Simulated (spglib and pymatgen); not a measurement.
Li₄Ce₃Ge₄: orthorhombic, a = 4.4855 Å, b = 6.8066 Å, c = 14.5578 Å, α = 90.00°, β = 90.00°, γ = 90.00°.

**Question.** Give the spacings of the planes (332) and (0 3 -1) and the angle between them.

**Answer.** d(332) = 1.230 Å, d(0 3 -1) = 2.242 Å, angle between normals 59.3°; both lie in the zone [-3 1 3].

**Question.** Give the spacings of the planes (-2 3 1) and (230) and the angle between them.

**Answer.** d(-2 3 1) = 1.586 Å, d(230) = 1.595 Å, angle between normals 90.7°; both lie in the zone [-3 2 -12].

**Question.** Compute d for (-2 0 3) and (3 -1 0) and their interplanar angle.

**Answer.** d(-2 0 3) = 2.036 Å, d(3 -1 0) = 1.460 Å, angle between normals 152.4°; both lie in the zone [392].

Coordinates from mp-1101898 of the Materials Project (computed, not measured). By spglib and pymatgen, symprec 0.01 Å.
